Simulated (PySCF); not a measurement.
Gas-phase reaction: 4 CH₃SiH₂ + 2 CH₃SiH₃ → 3 Si₂H₆ + 2 C₃H₇ (n-propyl)

Energies from PySCF, thermal terms from the rigid-rotor harmonic-oscillator model, ideal gas at 1 bar. † marks an energy on the PBE0/def2-TZVP geometry and frequencies; other levels use their own. MP2 and CCSD(T) freeze the core. Open shells (unrestricted): CH₃SiH₂ (multiplicity 2), C₃H₇ (n-propyl) (multiplicity 2); the rest are closed-shell singlets. CH₃SiH₂: computed as isolated molecules; such fragments, hydroxides, amides, oligomers or adducts are transient or little studied in the gas. MP2 isn't extrapolated to the basis-set limit. CCSD(T) isn't extrapolated to the basis-set limit.

CCSD(T)/def2-SVP† gives ΔH°(298 K) = -111 kJ.

Q: What do PBE/def2-TZVP†, MP2/def2-TZVPP†, PBE/def2-SVP give?

A: PBE/def2-TZVP†: -79 kJ; MP2/def2-TZVPP†: -50 kJ; PBE/def2-SVP: -104 kJ. For scale, ΔH°(298 K) is -111 kJ at this level, -94 kJ at ωB97M-V/def2-TZVP†, and runs from -119 to -49 kJ over the 18 levels computed.
